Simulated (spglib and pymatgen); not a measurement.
```cif
data_Bi3O12Sr5
_chemical_formula_sum 'Sr5 Bi3 O12'
_space_group_name_H-M_alt 'P-1'
_space_group_IT_number 2
_space_group_name_Hall '-P 1'
_cell_length_a 5.96218
_cell_length_b 6.13467
_cell_length_c 8.50518
_cell_angle_alpha 89.712
_cell_angle_beta 89.834
_cell_angle_gamma 89.988
loop_
_space_group_symop_operation_xyz
  'x, y, z'
  '-x, -y, -z'
loop_
_atom_site_label
_atom_site_type_symbol
_atom_site_symmetry_multiplicity
_atom_site_Wyckoff_symbol
_atom_site_fract_x
_atom_site_fract_y
_atom_site_fract_z
_atom_site_occupancy
Sr1 Sr 1 a 0.00000 0.00000 0.00000 1
Sr2 Sr 2 i 0.01550 0.55200 0.75700 1
Sr3 Sr 2 i 0.48860 0.04900 0.75510 1
Bi1 Bi 1 h 0.50000 0.50000 0.50000 1
Bi2 Bi 1 e 0.50000 0.50000 0.00000 1
Bi3 Bi 1 b 0.00000 0.00000 0.50000 1
O1 O 2 i 0.10590 0.04300 0.27130 1
O2 O 2 i 0.20930 0.28250 0.56290 1
O3 O 2 i 0.21170 0.32430 0.95310 1
O4 O 2 i 0.71340 0.21060 0.44380 1
O5 O 2 i 0.67080 0.21340 0.05180 1
O6 O 2 i 0.39580 0.54110 0.25070 1
```

Task: Describe the stacking of atomic layers parallel to (001) and the surface mesh of an ideal cut.

Result: Surface mesh 5.962 Å × 6.135 Å, angle 90.0°, area 36.58 Å². The stacking repeats (up to a lateral shift) every 8.505 Å. Layers (atoms within 0.1 Å grouped), per mesh:

```tsv
layer	height (Å)	atoms	gap to next (Å)
1	0.03	Sr2 O	0.21
2	0.24	O	1.44
3	1.68	O2	0.51
4	2.19	Bi2	0.51
5	2.69	O2	1.44
6	4.13	O	0.21
7	4.34	O Sr2	1.67
8	6.02	O2	0.42
9	6.44	Bi Sr	0.42
10	6.86	O2	1.67
```

Coordinates from mp-33444 of the Materials Project (computed, not measured). (spglib and pymatgen; tolerance 0.01 Å.)
